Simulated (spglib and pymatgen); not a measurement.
Space group P6/mmm (No. 191); a = b = 5.3557 Å, c = 4.3944 Å, α = β = 90.00°, γ = 120.00°

```json
[
 {"atom": "Ca", "site": "1a", "symmetry": "6/mmm", "x": "0.0000", "y": "0.0000", "z": "0.0000"},
 {"atom": "Pt", "site": "2c", "symmetry": "-6m2", "x": "0.3333", "y": "0.6667", "z": "0.0000"},
 {"atom": "Pt", "site": "3g", "symmetry": "mmm", "x": "0.5000", "y": "0.5000", "z": "0.5000"}
]
```

Generate every atomic position in the conventional cell.

6 atoms, in fractional coordinates:

```json
[
 {"atom": "Ca", "x": "0.0000", "y": "0.0000", "z": "0.0000"},
 {"atom": "Pt", "x": "0.3333", "y": "0.6667", "z": "0.0000"},
 {"atom": "Pt", "x": "0.6667", "y": "0.3333", "z": "0.0000"},
 {"atom": "Pt", "x": "0.0000", "y": "0.5000", "z": "0.5000"},
 {"atom": "Pt", "x": "0.5000", "y": "0.0000", "z": "0.5000"},
 {"atom": "Pt", "x": "0.5000", "y": "0.5000", "z": "0.5000"}
]
```

Structure: Materials Project mp-30481, relaxed with DFT. Analysis: spglib and pymatgen, 0.01 Å.
